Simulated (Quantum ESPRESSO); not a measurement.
Rb₂TlBiBr₆, space group Fm-3m (No. 225):

```
BiRb2TlBr6
1.0
    0.00000     6.01789     6.01789
    6.01789     0.00000     6.01789
    6.01789     6.01789     0.00000
Rb Tl Bi Br
2 1 1 6
Cartesian
  9.02683   9.02683   9.02683
  3.00895   3.00895   3.00894
  6.01789   6.01789   6.01789
  0.00000   0.00000   0.00000
  2.87053   6.01789   6.01789
  9.16525   6.01789   6.01789
  6.01789   2.87053   6.01789
  6.01789   9.16525   6.01789
  6.01789   6.01789   2.87053
  6.01789   6.01789   9.16525
```
The geometry is a computed Materials Project entry, not a measured one. It is Rb2TlBiBr6 in Fm-3m; whether this form has been observed was not checked. Stability against distortions was not tested.

```tsv
site	Wyckoff letter	site symmetry
Rb	c	-43m
Tl	b	m-3m
Bi	a	m-3m
Br	e	4mm
```

Cores are frozen. Against all-electron runs on small test molecules, this scheme's |Vzz| missed by −5 % on Br.

**Question.** Where does symmetry force the field gradient to vanish or to be axial, and what does PBE PAW (JTH datasets; density from pw.x of a modified build of Quantum ESPRESSO, gradients reconstructed from it by a script) give?

**Answer.** 
```json
[
 {"site": "Rb", "by symmetry": "vanishes (cubic site)", "Vzz (a.u.)": "0", "η_Q": "–"},
 {"site": "Tl", "by symmetry": "vanishes (cubic site)", "Vzz (a.u.)": "0", "η_Q": "–"},
 {"site": "Bi", "by symmetry": "vanishes (cubic site)", "Vzz (a.u.)": "0", "η_Q": "–"},
 {"site": "Br", "by symmetry": "axial, η = 0 (an axis of order 3 or more)", "Vzz (a.u.)": "2.437", "η_Q": "0.00"}
]
```
